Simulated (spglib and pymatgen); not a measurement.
## Sr(BS2)2 in P2₁/c

Space group P2₁/c (No. 14); a = 6.508 Å, b = 14.201 Å, c = 6.120 Å, α = γ = 90.00°, β = 109.87°

```tsv
atom	site	symmetry	x	y	z
Sr	4e	1	0.6884	0.3968	0.3039
B	4e	1	0.0344	0.0839	0.4302
B	4e	1	0.2289	0.2279	0.1781
S	4e	1	0.2323	0.5075	0.1427
S	4e	1	0.4137	0.2610	0.4918
S	4e	1	0.1292	0.0998	0.1687
S	4e	1	0.0275	0.8042	0.4404
```

Problem. Generate every atomic position in the conventional cell.

Solution. 28 atoms, in fractional coordinates:

```csv
atom,x,y,z
Sr,0.3116,0.6032,0.6961
Sr,0.3116,0.8968,0.1961
Sr,0.6884,0.1032,0.8039
Sr,0.6884,0.3968,0.3039
B,0.0344,0.0839,0.4302
B,0.0344,0.4161,0.9302
B,0.9656,0.5839,0.0698
B,0.9656,0.9161,0.5698
B,0.2289,0.2279,0.1781
B,0.2289,0.2721,0.6781
B,0.7711,0.7279,0.3219
B,0.7711,0.7721,0.8219
S,0.2323,0.5075,0.1427
S,0.2323,0.9925,0.6427
S,0.7677,0.0075,0.3573
S,0.7677,0.4925,0.8573
S,0.4137,0.2390,0.9918
S,0.4137,0.2610,0.4918
S,0.5863,0.7390,0.5082
S,0.5863,0.7610,0.0082
S,0.1292,0.0998,0.1687
S,0.1292,0.4002,0.6687
S,0.8708,0.5998,0.3313
S,0.8708,0.9002,0.8313
S,0.0275,0.6958,0.9404
S,0.0275,0.8042,0.4404
S,0.9725,0.1958,0.5596
S,0.9725,0.3042,0.0596
```

Structure: Materials Project mp-8947, relaxed with DFT. (spglib and pymatgen; tolerance 0.01 Å.)
